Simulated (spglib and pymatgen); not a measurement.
## BaNd$_{2}$PdO$_{5}$ in P4/mbm

Space group P4/mbm (No. 127); a = b = 6.8125 Å, c = 5.9830 Å, α = β = γ = 90.00°

```tsv
atom	site	symmetry	x	y	z
Ba	2a	4/m..	0.0000	0.0000	0.0000
Nd	4h	m.2m	0.1737	0.3263	0.5000
Pd	2d	m.mm	0.0000	0.5000	0.0000
O	2b	4/m..	0.5000	0.5000	0.5000
O	8k	..m	0.3596	0.1404	0.2519
```

In the conventional cell, repeated periodically, the Nd atom at (0.1737, 0.3263, 0.5000) of the first cell is removed; no atom relaxes.

**Question.** Which space group has the crystal after this change?

**Answer.** Orthorhombic, point group mm2 (order 4, from 16), Pearson symbol oS34. Geometry alone; nothing is said of energy. Sites in one of the equivalent settings:

Space group Amm2 (No. 38); a = 5.9830 Å, b = c = 9.6343 Å, α = β = γ = 90.00°

```csv
atom,site,symmetry,x,y,z
Ba,4d,m..,0.0000,0.2500,0.2500
Nd,4e,m..,0.5000,0.3263,0.5000
Nd,2b,mm2,0.5000,0.5000,0.8263
Pd,2a,mm2,0.0000,0.0000,0.5000
Pd,2a,mm2,0.0000,0.0000,0.0000
O,4e,m..,0.5000,0.2500,0.2500
O,8f,1,0.2519,0.3596,0.0000
O,4c,.m.,0.2519,0.0000,0.8596
O,4c,.m.,0.2519,0.0000,0.1405
```

The structure is the DFT-relaxed one (GGA, GGA+U or r2SCAN) of Materials Project entry mp-8514. By spglib and pymatgen, symprec 0.01 Å.
